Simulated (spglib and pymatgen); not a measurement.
Simulated powder pattern, Cu Kα1, λ = 1.54056 Å (kinematic, ideal powder, no thermal factors, no anomalous dispersion; the 14 strongest lines at most, above 1 %, up to 2θ = 90°):

```
2θ (°)  I/Imax (%)
------  ----------
16.66           22
16.99           19
17.05           11
18.69           11
21.67          100
24.93           60
25.91           46
27.01           40
34.89          9.3
43.80           21
44.17           27
45.89           18
47.62           17
53.27           11
```

### Question
Pick the candidate that matches the pattern.
A. NaZr2PdF11, C2/m (No. 12), a = 9.4187 Å, b = 6.9762 Å, c = 7.9657 Å, α = γ = 90.00°, β = 115.83°
B. K2NaCuF6, Fm-3m (No. 225), a = b = c = 8.3709 Å, α = β = γ = 90.00°
C. NaZr2CuF11, P-1 (No. 2), a = 5.5693 Å, b = 5.8899 Å, c = 7.7681 Å, α = 110.49°, β = 96.15°, γ = 105.98°
D. NaZrCuS3, Cmcm (No. 63), a = 3.7117 Å, b = 13.1085 Å, c = 9.8079 Å, α = β = γ = 90.00°

### Answer
C, NaZr2CuF11, P-1 (No. 2), a = 5.5693 Å, b = 5.8899 Å, c = 7.7681 Å, α = 110.49°, β = 96.15°, γ = 105.98°

Other candidates: NaZrCuS3, DFT-relaxed, Materials Project mp-9107; K2NaCuF6, DFT-relaxed, Materials Project mp-13797; NaZr2PdF11, DFT-relaxed, Materials Project mp-16291.

Coordinates from mp-559126 of the Materials Project (computed, not measured). (spglib and pymatgen; tolerance 0.01 Å.)
